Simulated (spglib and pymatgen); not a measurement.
Space group I4/mmm (No. 139); a = 3.573 Å, b = 3.573 Å, c = 10.070 Å, α = 90.00°, β = 90.00°, γ = 90.00°

| atom | site | symmetry | x | y | z |
|---|---|---|---|---|---|
| Pr | 2a | 4/mmm | 0.0000 | 0.0000 | 0.0000 |
| Co | 4d | -4m2 | 0.0000 | 0.5000 | 0.2500 |
| B | 4e | 4mm | 0.0000 | 0.0000 | 0.3335 |

Question: Generate every atomic position in the conventional cell.

Answer: 10 atoms, in fractional coordinates:

| atom | x | y | z |
|---|---|---|---|
| Pr | 0.0000 | 0.0000 | 0.0000 |
| Pr | 0.5000 | 0.5000 | 0.5000 |
| Co | 0.0000 | 0.5000 | 0.2500 |
| Co | 0.0000 | 0.5000 | 0.7500 |
| Co | 0.5000 | 0.0000 | 0.2500 |
| Co | 0.5000 | 0.0000 | 0.7500 |
| B | 0.0000 | 0.0000 | 0.3335 |
| B | 0.0000 | 0.0000 | 0.6665 |
| B | 0.5000 | 0.5000 | 0.1665 |
| B | 0.5000 | 0.5000 | 0.8335 |

Structure: Materials Project mp-4322, relaxed with DFT. By spglib and pymatgen, symprec 0.01 Å.
